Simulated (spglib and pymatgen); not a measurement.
**Na$_{3}$(GePt)$_{4}$ structure problem**

Space group I-43m (No. 217); a = b = c = 7.635 Å, α = β = γ = 90.00°

| atom | site | symmetry | x | y | z |
|---|---|---|---|---|---|
| Na | 6b | -42.m | 0.0000 | 0.0000 | 0.5000 |
| Ge | 8c | .3m | 0.3163 | 0.3163 | 0.3163 |
| Pt | 8c | .3m | 0.1387 | 0.1387 | 0.1387 |

Task: Which reflections appear in the electron diffraction pattern down [100]?

Result: one of each Friedel pair, out to 0.56 1/Å (kinematic intensities, thin crystal, no double diffraction; above 0.5 % of the strongest):

| hkl | g (1/Å) | d (Å) | I (%) |
|---|---|---|---|
| 011 | 0.185 | 5.399 | 43 |
| 0 1 -1 | 0.185 | 5.399 | 43 |
| 020 | 0.262 | 3.818 | 25 |
| 002 | 0.262 | 3.818 | 25 |
| 022 | 0.370 | 2.700 | 28 |
| 0 2 -2 | 0.370 | 2.700 | 28 |
| 031 | 0.414 | 2.415 | 78 |
| 0 3 -1 | 0.414 | 2.415 | 78 |
| 013 | 0.414 | 2.415 | 78 |
| 0 1 -3 | 0.414 | 2.415 | 78 |
| 040 | 0.524 | 1.909 | 57 |
| 004 | 0.524 | 1.909 | 57 |
| 033 | 0.556 | 1.800 | 100 |
| 0 3 -3 | 0.556 | 1.800 | 100 |

Structure: Materials Project mp-21199, relaxed with DFT. By spglib and pymatgen, symprec 0.01 Å.
